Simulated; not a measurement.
# Na2Pt (built on the sites of a database entry of Cs2Pt): following an unstable mode, part 3 of 3

Aim: this structure of Na2Pt (built on the sites of a database entry of Cs2Pt) is to be tested for unstable modes, and one is followed downhill.

DFT PBEsol, scalar-relativistic, plane waves, PAW.

So far. Step 5 (Energy along the mode, all amplitudes (two of the runs …): The lowest of the steps tried is at 0.45 Å, 13.4 meV/atom below the parent; the bottom of the well need not coincide with a step. Step 7 (The new phase in its own primitive cell): The largest force component left is 0.34 meV/Å and the pressure is 0.001 GPa, within the tolerances set. The cell now holds 19.53 Å³/atom.

The structure was built from a prototype and need not be the compound's stable phase.

### Step 8. Modes of the new phase

A relaxed structure may still be a saddle point, so its zone-centre modes are computed. No field response is asked, since the mesh shows no gap.

The input, input.yaml:

```yaml
crystal:
  lattice:
    - [4.7883305986, 0.0, 0.0]
    - [-2.3941652993, 4.1468159401, 0.0]
    - [0.0, 0.0, 5.900203235]
  atoms:
    - { symbol: Na, position: [0.6666666667, 0.3333333333, 0.3205221832] }
    - { symbol: Na, position: [0.3333333333, 0.6666666667, 0.6794778168] }
    - { symbol: Na, position: [0.0, 0.0, 0.0] }
    - { symbol: Na, position: [0.0, 0.0, 0.5] }
    - { symbol: Pt, position: [0.6666666667, 0.3333333333, 0.8414010795] }
    - { symbol: Pt, position: [0.3333333333, 0.6666666667, 0.1585989205] }
kpoints:
  mp_grid: { grid: [9, 9, 6] }
hamiltonian:
  xc: pbesol
scf:
  occupations: { method: methfessel_paxton, width: 0.2 }
output:
  eigenvalues: true
phonons:
  method: dfpt
```

Command:

```bash
$ dft run input.yaml --threads 8 --pin off --max-ram 14336MiB --backend cpu --events-out ev --progress --plain --runs-dir out
```

Numbers of over 12 decimals in the logs are rounded to 6 here.

Log:

```text
[...]
Crystal: 6 atoms, lattice volume = 117.156 Å³
Basis set: ecut = 420 eV, 2263 PW (Γ), exchange–correlation on 72×72×80 points (8 copies of the dense FFT grid, shifted against one another)
Bands: 44, of which v1, the nominal top of the filled ones, is band 36 counted from 1 (35 counted from 0)
Symmetry: 12 space group operations
k-points: 140 of 486 (irreducible under 2 space group operations, time reversal used)
[...]
SCF iter   1: F=—  HF=-30670.407753 eV  |F-HF|=—  |Δ(HF+E_count)|=         —  Δρ=4.77e-3  dr2=1.69e-2  ethr=1.77e-3  ⟨swp⟩=6.0  Hψ=20081  notcnv=0
[...]
SCF iter  12: F=-30670.404208 eV  HF=-30670.404208 eV  |F-HF|=1.82e-11  |Δ(HF+E_count)|=  1.46e-11  S|Δr|=    0.00e0  Δρ=4.38e-8  dr2=2.89e-12  ethr=1.00e-12  ⟨swp⟩=9.2  Hψ=27684  notcnv=0
SCF 1 converged in 12 iterations: F = -30670.404208 eV  dr2 = 2.89e-12
[...]
DFPT response loops at Γ: preconditioner auto → Kerker (q_TF=auto, 2.516 Å⁻¹) (partly filled bands, converged f_vac=0.000); β = 1.00, the filter's whole step (`scf.mixing.beta` (0.50) is not read by the response loops under this deck's `scf.mixing.preconditioner`; to damp them name `kerker` or `kerker_dos`, under which they read `scf.mixing.beta`, and type it under 1.00, their step now; both keys bind the ground state too); Broyden in place of MSR1
SCF converged after 12 iterations
[...]
Free energy (F): -30670.404208 eV
[...]
Internal energy: -30670.409820 eV  (E = F + TS)
E sigma→0 (E₀):  -30670.405611 eV
Entropy (-TS):   0.005612 eV (0.935 meV/atom)
Fermi energy:    7.855782 eV
[...]
--- Band table (eV; the first three rows and the last of 140) ---
  k-point 0: bands = [... 32 lower, 7.1086, 7.3662, 7.3662, 7.8048, 8.7868, 12.1508, 12.1508, 13.6953, ... 4 higher]
  k-point 1: bands = [... 32 lower, 7.1301, 7.3729, 7.3729, 7.3776, 9.7555, 12.2253, 12.2253, 13.6765, ... 4 higher]
  k-point 2: bands = [... 32 lower, 7.1901, 7.2273, 7.3699, 7.3699, 11.2603, 12.3997, 12.3997, 13.6415, ... 4 higher]
  k-point 139: bands = [... 32 lower, 7.0012, 7.0969, 7.2755, 7.4288, 8.7421, 9.6586, 10.2873, 11.0733, ... 4 higher]
--- Phonons (Γ-DFPT): 8 representative perturbations + reference, on 140 of 486 k-points (Σ response iterations 27) ---
  k mesh reduced under 2 symmetry operations, with k and −k counted as one. Each operation leaves every solved perturbation unchanged. A smaller set is not used because it would not reduce the number of displacements times k-points to solve
  ASR residual: 1.043e-4 → 0.000e0 eV/Å²; symmetrization residual: 1.538e-5 eV/Å²
  ASR residual per site (eV/Å²): 1.04e-4 1.04e-4 4.68e-5 1.10e-5 6.57e-5 6.57e-5
[...]
non-analytic LO–TO correction: not included (Born effective charges unavailable; polar crystals: no LO–TO splitting at Γ)
```

It took 89 s on 8 threads of Arm Neoverse V2, shared host; peak memory 2.1 GiB; 11 min of CPU time.

Numbers from this step:

```yaml
sum_rule_residual_before_enforcement: 1.04e-4 eV/Å²
point_group: -3m
highest_optical_mode_at_the_zone_centre_no_lo_to_term: 225.6 cm⁻¹
lowest_optical_zone_centre_mode: 30.42 cm⁻¹
```

Patterns of degenerate modes are one choice out of their space. The modes at Γ (shares of kinetic energy by element, %):

```
mode  frequency (cm⁻¹)  symmetry  Na %  Pt %
   1               0.0  acoustic    19    81
   2               0.0  acoustic    19    81
   3               0.0  acoustic    19    81
   4              30.4        Eg     2    98
   5              30.4        Eg     2    98
   6              44.8       A1g     3    97
   7              74.5       A2u    90    10
   8              95.2        Eu    89    11
   9              95.2        Eu    89    11
  10             189.7       A2u    91     9
  11             194.8        Eu    92     8
  12             194.8        Eu    92     8
  13             196.9        Eg    98     2
  14             196.9        Eg    98     2
  15             201.1       A1g    97     3
  16             218.1        Eu   100     0
  17             218.1        Eu   100     0
  18             225.6       A2u   100     0
```

Displacements in mode 5 (30.4 cm⁻¹), the largest set to 1:
```
Na1  0.46  0.02  0.00
Na2 -0.46 -0.02  0.00
Na3  0.00  0.00  0.00
Na4  0.00  0.00  0.00
Pt5 -1.00 -0.04  0.00
Pt6  1.00  0.04  0.00
```

Displacements in mode 8 (95.2 cm⁻¹), the largest set to 1:
```
Na1  0.38  0.03  0.00
Na2  0.38  0.03  0.00
Na3 -0.11 -0.01  0.00
Na4  1.00  0.07  0.00
Pt5 -0.10 -0.01  0.00
Pt6 -0.10 -0.01  0.00
```

Before it was imposed, the acoustic sum rule was missed by 1.0e-4 eV/Å². Small misses are needed for a sound result but don't prove that mesh and cutoff are converged. The lowest optical mode is real, 30.4 cm⁻¹.

### Step 9. The phases reached

The phases reached along the modes that were followed are set side by side.

Energies are those of the first relaxation, on the mesh of the frozen mode; space group, volume and gap are those of the last relaxation. Phases, by row:

```
         mode frozen in  space group  energy from parent (meV/atom)  volume (Å³/atom)  gap on mesh (eV)  lowest zone-centre optical mode (cm⁻¹)  largest shift (Å)
                 parent     P6_3/mmc                              0             20.52                 0                                       –                  –
q = (0, 0, 0), 37i cm⁻¹        P-3m1                         -21.96             19.53                 0                                    30.4              0.539
```

### Step 10. Results

| Quantity | Value |
| --- | --- |
| unstable mode of the parent | q = (0, 0, 0), 37i cm⁻¹ |
| depth at the lowest point sampled | 13.4 meV/atom |
| largest atomic shift at that point | 0.45 Å |
| space group reached (within 0.01 Å) | P-3m1 |
| energy gained over the parent (first relaxation, on the mesh of the frozen mode) | 22.0 meV/atom |
| volume per atom, phase reached | 19.5 Å³ |
| lowest optical zone-centre mode, phase reached | 30.4 cm⁻¹ |
| highest optical mode at the zone centre (no LO-TO term), phase reached | 226 cm⁻¹ |

What this shows: Along this mode the structure falls into P-3m1, 22.0 meV/atom below the parent. At the parent's cell the well is 13.41 meV/atom deep on the steps tried, with its lowest point at a shift of 0.45 Å. Relaxing atoms and cell changes the gain by +8.55 meV/atom against the lowest step (energies at zero smearing). The new phase has no imaginary mode at the zone centre of its cell; other wavevectors were not checked. Each path keeps the symmetry of its pattern, so a lower phase may lie along a pattern not tried. With no gap, or one that is small against the smearing, the frequencies hang on the k mesh and the smearing, most of all near Kohn anomalies. Spin-orbit coupling is left out, which can matter for the heavy elements here. The starting cell was built on a prototype and not taken from a measurement, so the phase need not exist.

[Logs are printed without paths, hosts, clocks, repeated set-up lines and the standing remarks that a program may print on its own settings, such as how far it seeks lower states.]

[Hosts, paths, dates, database ids (printed as entryN), source tags and the programs' standing remarks are cut or masked in the printed files.]
